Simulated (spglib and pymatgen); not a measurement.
# BaZrSe₃: a form to analyse

```cif
data_Ba2Se6Zr2
_chemical_formula_sum 'Ba2 Zr2 Se6'
_space_group_name_H-M_alt 'P63/mmc'
_space_group_IT_number 194
_space_group_name_Hall '-P 6c 2c'
_cell_length_a 7.26262
_cell_length_b 7.26262
_cell_length_c 6.44911
_cell_angle_alpha 90.000
_cell_angle_beta 90.000
_cell_angle_gamma 120.000
loop_
_atom_site_label
_atom_site_type_symbol
_atom_site_symmetry_multiplicity
_atom_site_Wyckoff_symbol
_atom_site_fract_x
_atom_site_fract_y
_atom_site_fract_z
_atom_site_occupancy
Ba1 Ba 2 d 0.66667 0.33333 0.25000 1
Zr1 Zr 2 a 0.00000 0.00000 0.00000 1
Se1 Se 6 h 0.17257 0.34514 0.25000 1
```

Q: Treat the ions as point charges Ba +2, Zr +4, Se -2: what are the Madelung potentials and the lattice sum per formula unit?

A: Ewald energy -122.96 eV per BaZrSe3 (-11864 kJ/mol). Potentials: Ba (2d) -15.85 V, Zr (2a) -27.61 V, Se (6h) 17.30 V (zero of potential: the cell average). This is the point-charge term alone, without repulsion, polarisation or covalency.

Structure: Materials Project mp-1079300, relaxed with DFT. (spglib and pymatgen; tolerance 0.01 Å.)
